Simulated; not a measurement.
# Tunnelling decay and corrugation (surface alloy): Fe(110)-(2x1)-La surface alloy; Rh(111)-(2x1)-Si surface alloy; and others

A simple barrier model says that the current falls as exp(−2κz) with κ = 0.512 √φ (Å⁻¹, φ in eV). How well does that hold over real surfaces, and how fast does atomic contrast fade as the tip draws back?

How it was computed: unnamed code, plane waves with PAW datasets (the program's set soft_2), functional as listed; relaxed slabs, Tersoff-Hamann images of the filled states within the window listed under the Fermi level. κ is fitted to the planar mean between 3 and 5 Å over the top atom; the model's barrier is the work function plus half the window. A setpoint is the mean density at the height named.

What came out:

| surface | functional | work function (eV) | window (eV) | κ, model (Å⁻¹) | κ, fitted (Å⁻¹) | near setpoint (Å): corrugation (Å) | far setpoint (Å): corrugation (Å) |
| --- | --- | --- | --- | --- | --- | --- | --- |
| Fe(110)-(2x1)-La surface alloy | PBEsol | 2.69 | 0.40 | 0.87 | 0.86 | 3: 0.318 | 5: 0.076 |
| Cu(111)-(2x2)-Na surface alloy | LDA | 3.05 | 0.40 | 0.92 | 0.92 | 3: 0.070 | 4.5: 0.022 |
| Pt(111)-(2x1)-Pb surface alloy | PBE-D3(BJ) | 3.65 | 0.40 | 1.01 | 1.12 | 3: 1.067 | 4.5: 0.685 |
| Cu(111)-(2x1)-Pb surface alloy | PBE | 3.67 | 0.40 | 1.01 | 1.04 | 3: 0.715 | 4.5: 0.295 |
| Cr(100)-p(2x2)-Bi surface alloy | PBE | 3.76 | 0.30 | 1.01 | 1.05 | 2.5: 0.372 | 4: 0.113 |
| Ir(100)-c(2x2)-Pb surface alloy | PBE | 3.77 | 0.40 | 1.02 | 1.14 | 2.5: 0.561 | 4: 0.198 |
| Al(110)-(2x1)-Sn surface alloy | LDA | 4.23 | 0.40 | 1.08 | 1.12 | 3: 0.632 | 5: 0.283 |
| Au(110)-(3x1)-Tl surface alloy | PBEsol | 4.47 | 0.40 | 1.11 | 1.18 | 3: 1.445 | 4.5: 1.115 |
| Rh(110)-(3x1)-Ag surface alloy | PBE | 4.51 | 0.20 | 1.10 | 1.18 | 3: 0.321 | 5: 0.100 |
| Rh(111)-(2x1)-Si surface alloy | PBE | 4.87 | 0.40 | 1.15 | 1.19 | 2.5: 0.682 | 4: 0.355 |

**Answer.** The fitted κ is 0.99 to 1.12 times the model's, and larger in 8 of 10. Momentum along the surface adds to κ² and raises it, while a barrier that has not reached its full height this near the surface lowers it. Worked for Fe(110)-(2x1)-La surface alloy: 0.512 × √(2.69 + 0.20) = 0.87 Å⁻¹; with the fitted 0.86 Å⁻¹ the current falls by exp(2 × 0.86) = 5.6 per Å. Where it is still over 0.005 Å at the far setpoint (10 rows), the corrugation falls by a factor of 1.2 to 2.2 per Å.

What the numbers leave out: The model has an s-wave tip and no forces between tip and sample. Semilocal potentials reach the vacuum level too fast, without an image tail. The surfaces are built from prototypes and need not be the stable ones; functionals, windows and heights differ between rows (the narrowest window from 0.2 eV on is taken, and runs with charge in the vacuum are left out), and rows with Cr, Mn, Fe, Co, Ni or Gd rest on one magnetic start or none. The table is a selection: not every member that was run is listed.

Measured cost of this study's runs, whether or not they are used above (cutoff 420 eV), on shared hosts:

| run | level | formula | atoms | k-mesh | hardware | wall time |
| --- | --- | --- | --- | --- | --- | --- |
| relaxation of atoms | PBEsol, spin-polarised | LaFe7 | 8 | 6×12×1 | 4 threads of AMD EPYC 9R14 (Zen 4) | 4.5 min |
| SCF and DOS | PBEsol, spin-polarised | LaFe7 | 8 | 14×26×1 | 4 threads of AMD EPYC 9R14 (Zen 4) | 6.9 min |
| SCF | RPBE, spin-polarised | LaFe7 | 8 | 14×26×1 | 4 threads of AMD EPYC 9R14 (Zen 4) | 5.1 min |
| SCF | LDA, spin-polarised | LaFe7 | 8 | 14×26×1 | 4 threads of AMD EPYC 9R14 (Zen 4) | 6.4 min |
| relaxation of atoms | LDA | NaCu15 | 16 | 6×6×1 | 4 threads of Arm Neoverse V2 | 92 s |
| SCF and DOS | LDA | NaCu15 | 16 | 12×12×1 | 4 threads of Arm Neoverse V2 | 88 s |
| SCF | RPBE | NaCu15 | 16 | 12×12×1 | 4 threads of Arm Neoverse V2 | 81 s |
| SCF | PBE | NaCu15 | 16 | 12×12×1 | 4 threads of Arm Neoverse V2 | 78 s |
| relaxation of atoms | PBE-D3(BJ) | Pt7Pb | 8 | 6×11×1 | 4 threads of Arm Neoverse V1 | 2.7 min |
| SCF and DOS | PBE-D3(BJ) | Pt7Pb | 8 | 12×24×1 | 4 threads of Arm Neoverse V1 | 3.4 min |
| relaxation of atoms | PBE | Cu7Pb | 8 | 6×12×1 | 4 threads of Intel Xeon at 2.60GHz (Ice Lake) | 81 s |
| SCF and DOS | PBE | Cu7Pb | 8 | 12×30×1 | 4 threads of Intel Xeon at 2.60GHz (Ice Lake) | 2.2 min |
| relaxation of atoms | PBE, spin-polarised | Cr19Bi | 20 | 5×5×1 | 4 threads of Intel Xeon Platinum 8375C at 2.90GHz (Ice Lake) | 5.7 min |
| SCF and DOS | PBE, spin-polarised | Cr19Bi | 20 | 10×10×1 | 4 threads of Intel Xeon Platinum 8375C at 2.90GHz (Ice Lake) | 8.4 min |
| relaxation of atoms | PBE | Ir7Pb | 8 | 7×7×1 | 2 threads of Arm Neoverse N1 | 2 min |
| SCF and DOS | PBE | Ir7Pb | 8 | 16×16×1 | 2 threads of Arm Neoverse N1 | 3.1 min |
| relaxation of atoms | LDA | Al9Sn | 10 | 7×5×1 | 2 threads of Arm Neoverse N1 | 82 s |
| SCF and DOS | LDA | Al9Sn | 10 | 16×10×1 | 2 threads of Arm Neoverse N1 | 2.8 min |
| relaxation of atoms | PBEsol | TlAu14 | 15 | 7×4×1 | 4 threads of Arm Neoverse V1 | 3.6 min |
| SCF and DOS | PBEsol | TlAu14 | 15 | 14×8×1 | 4 threads of Arm Neoverse V1 | 4.9 min |
| SCF | LDA | TlAu14 | 15 | 14×8×1 | 4 threads of Arm Neoverse V1 | 4.6 min |
| SCF | RPBE | TlAu14 | 15 | 14×8×1 | 4 threads of Arm Neoverse V1 | 4.6 min |
| relaxation of atoms | PBE | AgRh14 | 15 | 7×4×1 | 4 threads of Intel Xeon Platinum 8375C at 2.90GHz (Ice Lake) | 2 min |
| SCF and DOS | PBE | AgRh14 | 15 | 16×8×1 | 4 threads of Intel Xeon Platinum 8375C at 2.90GHz (Ice Lake) | 2.2 min |
| relaxation of atoms | PBE | SiRh7 | 8 | 6×12×1 | 2 threads of Arm Neoverse V2 | 2.2 min |
| SCF and DOS | PBE | SiRh7 | 8 | 12×24×1 | 2 threads of Arm Neoverse V2 | 2.3 min |
